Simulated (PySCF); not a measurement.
Gas-phase reaction: NH + 2 H + 3 SiH₂ = trisilylamine

Energies from PySCF, thermal terms from the rigid-rotor harmonic-oscillator model, ideal gas at 1 bar. † marks an energy on the PBE0/def2-TZVP geometry and frequencies; other levels use their own. Open shells (unrestricted): NH (multiplicity 3), H (multiplicity 2); the rest are closed-shell singlets.

PBE/def2-SVP gives ΔH°(298 K) = -1631 kJ.

Problem. What do PBE/def2-TZVP†, ωB97X-V/def2-TZVP†, ωB97M-V/def2-TZVP† give?

Solution. PBE/def2-TZVP†: -1638 kJ; ωB97X-V/def2-TZVP†: -1705 kJ; ωB97M-V/def2-TZVP†: -1666 kJ. For scale, ΔH°(298 K) is -1631 kJ at this level, -1666 kJ at ωB97M-V/def2-TZVP†, and runs from -1866 to -1318 kJ over the 17 levels computed († marks an energy on the PBE0/def2-TZVP geometry).
